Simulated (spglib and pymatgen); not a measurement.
Space group Pa-3 (No. 205); a = b = c = 8.2342 Å, α = β = γ = 90.00°

| atom | site | symmetry | x | y | z |
|---|---|---|---|---|---|
| Sn | 4a | .-3. | 0.0000 | 0.0000 | 0.0000 |
| Se | 8c | .3. | 0.3329 | 0.3329 | 0.3329 |
| O | 24d | 1 | 0.2446 | 0.4653 | 0.4667 |

Problem. List the strongest reflections for neutron radiation (λ = 1.5401 Å).

Solution. Simulated powder pattern, neutron, λ = 1.5401 Å (kinematic, ideal powder, no thermal factors, coherent scattering alone; the 30 strongest lines at most, above 1 %, up to 2θ = 90°):

| 2θ (°) | d (Å) | I/Imax (%) | hkl |
|---|---|---|---|
| 18.64 | 4.754 | 10 | (111) |
| 21.56 | 4.117 | 12 | (200) |
| 24.14 | 3.682 | 100 | (210) |
| 26.49 | 3.362 | 61 | (211) |
| 36.14 | 2.483 | 29 | (311) |
| 37.80 | 2.377 | 57 | (222) |
| 40.96 | 2.201 | 23 | (312)+(321) |
| 43.93 | 2.059 | 34 | (400) |
| 45.36 | 1.997 | 12 | (322)+(410) |
| 49.45 | 1.841 | 70 | (402)+(420) |
| 50.75 | 1.797 | 26 | (412)+(421) |
| 56.96 | 1.615 | 63 | (431)+(413) |
| 58.15 | 1.585 | 23 | (333)+(511) |
| 60.48 | 1.529 | 20 | (432)+(502) |
| 61.62 | 1.503 | 9.0 | (512)+(521) |
| 63.88 | 1.456 | 54 | (440) |
| 64.99 | 1.433 | 24 | (441)+(522) |
| 67.18 | 1.392 | 29 | (513)+(531) |
| 68.27 | 1.372 | 26 | (442)+(600) |
| 70.41 | 1.336 | 38 | (523)+(611) |
| 72.52 | 1.302 | 15 | (620)+(602) |
| 73.57 | 1.286 | 62 | (504)+(621) |
| 74.61 | 1.271 | 24 | (541)+(514) |
| 77.71 | 1.227 | 18 | (542)+(524) |
| 78.73 | 1.214 | 21 | (613)+(631) |
| 80.77 | 1.189 | 11 | (444) |
| 81.78 | 1.176 | 29 | (632)+(623) |
| 85.82 | 1.131 | 23 | (641)+(614) |
| 86.82 | 1.121 | 13 | (633)+(712) |
| 89.83 | 1.091 | 25 | (722)+(544) |

Coordinates from mp-556672 of the Materials Project (computed, not measured). Analysis: spglib and pymatgen, 0.01 Å.
